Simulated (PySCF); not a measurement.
SiClI3, SMILES I[Si](Cl)(I)I.

Geometry optimised at PBE0-D3(BJ)/def2-SVP. The def2 effective core potentials stand for the cores of I; spin–orbit coupling is left out.

Calculation: PBE0-D3(BJ)/def2-SVP (PySCF 2.14.0).

Frequencies are harmonic and unscaled.

Modes within 1.5 cm⁻¹ of each other (mostly degenerate sets) share a row, with their intensities summed.

Computed vibrational spectrum:
```json
[
 {"mode": "1–2", "ν (cm⁻¹)": "71", "IR (km/mol)": "0.0", "moving atoms (share of kinetic energy)": "I 84 %, Cl 14 %"},
 {"mode": "3", "ν (cm⁻¹)": "114", "IR (km/mol)": "0.2", "moving atoms (share of kinetic energy)": "I 70 %, Cl 17 %, Si 13 %"},
 {"mode": "4–5", "ν (cm⁻¹)": "131", "IR (km/mol)": "3.0", "moving atoms (share of kinetic energy)": "Cl 59 %, I 39 %"},
 {"mode": "6", "ν (cm⁻¹)": "224", "IR (km/mol)": "1.0", "moving atoms (share of kinetic energy)": "I 44 %, Cl 38 %, Si 18 %"},
 {"mode": "7–8", "ν (cm⁻¹)": "430", "IR (km/mol)": "286.2", "moving atoms (share of kinetic energy)": "Si 89 %, I 10 %"},
 {"mode": "9", "ν (cm⁻¹)": "579", "IR (km/mol)": "123.1", "moving atoms (share of kinetic energy)": "Si 63 %, Cl 37 %"}
]
```
